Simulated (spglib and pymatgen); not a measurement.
An unreduced description of a crystal follows.

```
CELL_PARAMETERS angstrom
      4.47150    -1.20464     0.30645
     -4.96218     1.43008    11.88738
      1.66904    -4.69559   -12.06377
ATOMIC_POSITIONS crystal
  Be 0.47344 0.47534 0.20015
  Be 0.01786 0.01976 0.24457
  Be 0.04488 0.71630 0.53491
  Be 0.58930 0.26072 0.57933
  F  0.63180 0.62674 0.22886
  F  0.11184 0.10678 0.20890
  F  0.73250 0.44774 0.23177
  F  0.95090 0.62928 0.57058
  F  0.43094 0.10932 0.55062
  F  0.92702 0.64226 0.92629
  F  0.33024 0.28832 0.54771
  F  0.69347 0.03013 0.30184
  F  0.36927 0.70593 0.47764
  F  0.13572 0.09380 0.85319
  Tl 0.03137 0.36803 0.88974
  Tl 0.53137 0.86803 0.88974
```

### Question
Find the space group, the conventional cell and the occupied Wyckoff positions.

### Answer
Monoclinic, point group 2/m, Pearson symbol mS32; the primitive cell holds 16 atoms. Sites, in one of the equivalent choices of origin:

Space group C2/c (No. 15); a = 8.048 Å, b = 4.625 Å, c = 12.206 Å, α = γ = 90.00°, β = 91.48°

```
atom  site  symmetry       x       y       z
----  ----  --------  ------  ------  ------
Be      8f         1  0.1674  0.4778  0.2031
Tl      4a        -1  0.0000  0.0000  0.0000
F       4e         2  0.0000  0.5879  0.2500
F       8f         1  0.1893  0.1527  0.2377
F       8f         1  0.3291  0.0100  0.4196
```

The structure is the DFT-relaxed one (GGA, GGA+U or r2SCAN) of Materials Project entry mp-27187. (spglib and pymatgen; tolerance 0.01 Å.)
